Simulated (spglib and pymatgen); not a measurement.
## SrTcN3 in Cmcm

```cif
data_N12Sr4Tc4
_chemical_formula_sum 'Sr4 Tc4 N12'
_space_group_name_H-M_alt 'Cmcm'
_space_group_IT_number 63
_space_group_name_Hall '-C 2c 2'
_cell_length_a 4.21146
_cell_length_b 12.62364
_cell_length_c 5.76898
_cell_angle_alpha 90.000
_cell_angle_beta 90.000
_cell_angle_gamma 90.000
loop_
_atom_site_label
_atom_site_type_symbol
_atom_site_symmetry_multiplicity
_atom_site_Wyckoff_symbol
_atom_site_fract_x
_atom_site_fract_y
_atom_site_fract_z
_atom_site_occupancy
Sr1 Sr 4 c 0.00000 0.37078 0.25000 1
Tc1 Tc 4 c 0.00000 0.09512 0.25000 1
N1 N 8 g 0.34916 0.19684 0.25000 1
N2 N 4 a 0.00000 0.00000 0.00000 1
```

### Question
How many optical modes are there at Γ, of which symmetry, and which show in IR and Raman spectra?

### Answer
Point group mmm, 10 atoms in the primitive cell, 30 modes. Γ = 4Ag + 4B1g + B2g + 3B3g + 2Au + 5B1u + 6B2u + 5B3u. Acoustic: B1u + B2u + B3u. IR active: 4B1u + 5B2u + 4B3u. Raman active: 4Ag + 4B1g + B2g + 3B3g. Silent: 2Au. (Labels as in phonopy's character tables, standard setting.)

Coordinates from mp-989546 of the Materials Project (computed, not measured). By spglib and pymatgen, symprec 0.01 Å.
